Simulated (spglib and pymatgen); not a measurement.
# NdCrS$_{3}$ in Pnma

Space group Pnma (No. 62); a = 7.8150 Å, b = 3.7819 Å, c = 13.0541 Å, α = 90.00°, β = 90.00°, γ = 90.00°

```csv
atom,site,symmetry,x,y,z
Nd,4c,.m.,0.0887,0.2500,0.8278
Cr,4c,.m.,0.3385,0.2500,0.0517
S,4c,.m.,0.0119,0.7500,0.3932
S,4c,.m.,0.3395,0.2500,0.4935
S,4c,.m.,0.1940,0.2500,0.2122
```

**Question.** List all atoms of the conventional cell.

**Answer.** 20 atoms, in fractional coordinates:

| atom | x | y | z |
|---|---|---|---|
| Nd | 0.0887 | 0.2500 | 0.8278 |
| Nd | 0.4113 | 0.7500 | 0.3278 |
| Nd | 0.5887 | 0.2500 | 0.6722 |
| Nd | 0.9113 | 0.7500 | 0.1722 |
| Cr | 0.1615 | 0.7500 | 0.5517 |
| Cr | 0.3385 | 0.2500 | 0.0517 |
| Cr | 0.6615 | 0.7500 | 0.9483 |
| Cr | 0.8385 | 0.2500 | 0.4483 |
| S | 0.0119 | 0.7500 | 0.3932 |
| S | 0.4881 | 0.2500 | 0.8932 |
| S | 0.5119 | 0.7500 | 0.1068 |
| S | 0.9881 | 0.2500 | 0.6068 |
| S | 0.1605 | 0.7500 | 0.9935 |
| S | 0.3395 | 0.2500 | 0.4935 |
| S | 0.6605 | 0.7500 | 0.5065 |
| S | 0.8395 | 0.2500 | 0.0065 |
| S | 0.1940 | 0.2500 | 0.2122 |
| S | 0.3060 | 0.7500 | 0.7122 |
| S | 0.6940 | 0.2500 | 0.2878 |
| S | 0.8060 | 0.7500 | 0.7878 |

Coordinates from mp-15931 of the Materials Project (computed, not measured). Analysis: spglib and pymatgen, 0.01 Å.
